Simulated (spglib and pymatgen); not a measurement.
```
Ho2In
1.0
    5.33523     0.00000     0.00000
   -2.66762     4.62044     0.00000
    0.00000     0.00000     6.68608
Ho In
4 2
Cartesian
  0.00000   3.08030   5.01456
  2.66762   1.54015   1.67152
  0.00000   0.00000   3.34304
  0.00000   0.00000   0.00000
  2.66762   1.54015   5.01456
  0.00000   3.08030   1.67152
```

Question: Give the reciprocal lattice vectors (with 2π) and the volume of the Brillouin zone.

Answer: rows in 1/Å:
```
1.1777  0.6799  0.0000
0.0000  1.3599  0.0000
0.0000  0.0000  0.9397
```

Zone volume 1.505 Å⁻³.

Question: How many irreducible k-points remain of a Γ-centred 7×7×5 mesh, with time reversal?

Answer: 24 of 245.

Question: Which high-symmetry points and path would a band plot use?

Answer: Several could match; the one computed here: the path of Hinuma et al. (seekpath, lattice type hP2): Γ–M, M–K, K–Γ, Γ–A, A–L, L–H, H–A, L–M, H–K.

```
point      k1      k2      k3
-----  ------  ------  ------
Γ      0.0000  0.0000  0.0000
M      0.5000  0.0000  0.0000
K      0.3333  0.3333  0.0000
A      0.0000  0.0000  0.5000
L      0.5000  0.0000  0.5000
H      0.3333  0.3333  0.5000
```

Coordinates from mp-20686 of the Materials Project (computed, not measured). (spglib and pymatgen; tolerance 0.01 Å.)
